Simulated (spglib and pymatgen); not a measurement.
# SmGePt in Pmmn

Space group Pmmn, origin choice 1 (No. 59); a = 4.420 Å, b = 14.408 Å, c = 7.605 Å, α = β = γ = 90.00°

```json
[
 {"atom": "Sm", "site": "4e", "symmetry": "m..", "x": "0.5000", "y": "0.2524", "z": "0.2099"},
 {"atom": "Sm", "site": "2b", "symmetry": "mm2", "x": "0.5000", "y": "0.0000", "z": "0.2920"},
 {"atom": "Sm", "site": "2a", "symmetry": "mm2", "x": "0.0000", "y": "0.0000", "z": "0.7039"},
 {"atom": "Ge", "site": "4e", "symmetry": "m..", "x": "0.0000", "y": "0.1495", "z": "0.4097"},
 {"atom": "Ge", "site": "4e", "symmetry": "m..", "x": "0.0000", "y": "0.4053", "z": "0.0890"},
 {"atom": "Pt", "site": "4e", "symmetry": "m..", "x": "0.0000", "y": "0.1093", "z": "0.0786"},
 {"atom": "Pt", "site": "4e", "symmetry": "m..", "x": "0.0000", "y": "0.3485", "z": "0.4170"}
]
```

Question: Generate every atomic position in the conventional cell.

Answer: 24 atoms, in fractional coordinates:

| atom | x | y | z |
|---|---|---|---|
| Sm | 0.0000 | 0.2476 | 0.7901 |
| Sm | 0.0000 | 0.7524 | 0.7901 |
| Sm | 0.5000 | 0.2524 | 0.2099 |
| Sm | 0.5000 | 0.7476 | 0.2099 |
| Sm | 0.0000 | 0.5000 | 0.7080 |
| Sm | 0.5000 | 0.0000 | 0.2920 |
| Sm | 0.0000 | 0.0000 | 0.7039 |
| Sm | 0.5000 | 0.5000 | 0.2961 |
| Ge | 0.0000 | 0.1495 | 0.4097 |
| Ge | 0.0000 | 0.8505 | 0.4097 |
| Ge | 0.5000 | 0.3505 | 0.5903 |
| Ge | 0.5000 | 0.6495 | 0.5903 |
| Ge | 0.0000 | 0.4053 | 0.0890 |
| Ge | 0.0000 | 0.5947 | 0.0890 |
| Ge | 0.5000 | 0.0947 | 0.9110 |
| Ge | 0.5000 | 0.9053 | 0.9110 |
| Pt | 0.0000 | 0.1093 | 0.0786 |
| Pt | 0.0000 | 0.8907 | 0.0786 |
| Pt | 0.5000 | 0.3907 | 0.9214 |
| Pt | 0.5000 | 0.6093 | 0.9214 |
| Pt | 0.0000 | 0.3485 | 0.4170 |
| Pt | 0.0000 | 0.6515 | 0.4170 |
| Pt | 0.5000 | 0.1515 | 0.5830 |
| Pt | 0.5000 | 0.8485 | 0.5830 |

Structure: Materials Project mp-505483, relaxed with DFT. (spglib and pymatgen; tolerance 0.01 Å.)
